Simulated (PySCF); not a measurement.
MgFI, SMILES [F][Mg][I]. Atoms are numbered in the order given.

```xyz
3

Mg     0.0000     0.0000    -1.5956
F      0.0000     0.0000    -3.3412
I      0.0000     0.0000     0.9286
```
Charge 0, spin multiplicity 1.

Coordinates come from a PBE0-D3(BJ)/def2-TZVP optimisation. The def2 effective core potentials stand for the cores of I; spin–orbit coupling is left out.

The numbers are results of B3LYP/def2-TZVPD (PySCF), not measurements.

Mulliken values depend strongly on the basis, most of all with diffuse functions as here. ESP charges are fitted to the potential on shells at 1.4 to 2.0 van der Waals radii. Atomic charges (e):

| atom | ESP fit | Mulliken |
|---|---|---|
| Mg1 | ___ | 0.81 |
| F2 | ___ | -0.66 |
| I3 | ___ | -0.15 |

### Question
What belongs in the gaps? (The exact figures need the calculation; the answer reports its results.)

### Answer

- Mg1, ESP fit: 0.89
- F2, ESP fit: -0.54
- I3, ESP fit: -0.35
